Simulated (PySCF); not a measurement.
Precursor series Mo Cl-CH3. Gas-phase values, no solvent. One relaxed conformer stands for each flexible species; it need not be the lowest.

Quantity: redistribution energy (mixed species minus the weighted end members), in eV.

Level 1: TPSSh-D3(BJ)/def2-TZVP // PBE-D3(BJ)/def2-SVP (PySCF)
Level 2: B3LYP/6-31G* (LANL2DZ on Mo) // PBE-D3(BJ)/def2-SVP (PySCF)
Level 3: BP86/6-31G* (LANL2DZ on Mo) // PBE-D3(BJ)/def2-SVP (PySCF)
Level 4: PBE/6-31G* (LANL2DZ on Mo) // PBE-D3(BJ)/def2-SVP (PySCF)

```csv
species,level 1,level 2,level 3,level 4
5 of 6 Cl replaced by CH3: [Mo(Cl)(CH3)5],-0.46,-0.60,-0.46,-0.46
3 of 6 Cl replaced by CH3: [Mo(Cl)3(CH3)3],-0.60,-0.86,-0.60,-0.60
1 of 6 Cl replaced by CH3: [Mo(Cl)5(CH3)],-0.158,-0.356,-0.185,-0.182
2 of 6 Cl replaced by CH3: [Mo(Cl)4(CH3)2],-0.44,-0.66,-0.421,-0.422
4 of 6 Cl replaced by CH3: [Mo(Cl)2(CH3)4],-0.51,-0.76,-0.54,-0.54
```
